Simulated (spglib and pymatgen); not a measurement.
# YGa₃Ru: a form to analyse

The cell below is in an arbitrary setting: basis, origin, orientation and order of atoms are not standard.

```yaml
crystal:
  lattice:
    - [6.38925, 0.00000, 6.38925]
    - [6.38925, -6.38925, 6.38925]
    - [6.38925, -6.38925, 0.00000]
  atoms:
    - { symbol: Ga, position: [0.82372, 0.96012, 0.97089] }
    - { symbol: Ga, position: [0.24030, 0.54354, 0.38747] }
    - { symbol: Ga, position: [0.24030, 0.96012, 0.97089] }
    - { symbol: Ga, position: [0.24030, 0.96012, 0.55431] }
    - { symbol: Ga, position: [0.24030, 0.54354, 0.97089] }
    - { symbol: Ga, position: [0.24030, 0.25183, 0.97089] }
    - { symbol: Ga, position: [0.65688, 0.12696, 0.38747] }
    - { symbol: Ga, position: [0.82372, 0.37670, 0.55431] }
    - { symbol: Ga, position: [0.65688, 0.54354, 0.97089] }
    - { symbol: Ru, position: [0.74030, 0.25183, 0.47089] }
    - { symbol: Ru, position: [0.24030, 0.25183, 0.47089] }
    - { symbol: Ru, position: [0.74030, 0.25183, 0.97089] }
    - { symbol: Y, position: [0.74030, 0.75183, 0.47089] }
    - { symbol: Y, position: [0.24030, 0.75183, 0.47089] }
    - { symbol: Y, position: [0.74030, 0.75183, 0.97089] }
```

Task: Find the space group, the conventional cell and the occupied Wyckoff positions.

Result: Cubic, point group m-3m, Pearson symbol cP15; the primitive cell holds 15 atoms. Sites, in one of the equivalent choices of origin:

Space group Pm-3m (No. 221); a = b = c = 6.3892 Å, α = β = γ = 90.00°

```
atom  site  symmetry       x       y       z
----  ----  --------  ------  ------  ------
Y       3c    4/mm.m  0.0000  0.5000  0.5000
Ga      1b      m-3m  0.5000  0.5000  0.5000
Ga      8g       .3m  0.2083  0.2083  0.2083
Ru      3d    4/mm.m  0.0000  0.0000  0.5000
```

The structure is the DFT-relaxed one (GGA, GGA+U or r2SCAN) of Materials Project entry mp-1104503. Worked out with spglib and pymatgen to 0.01 Å.
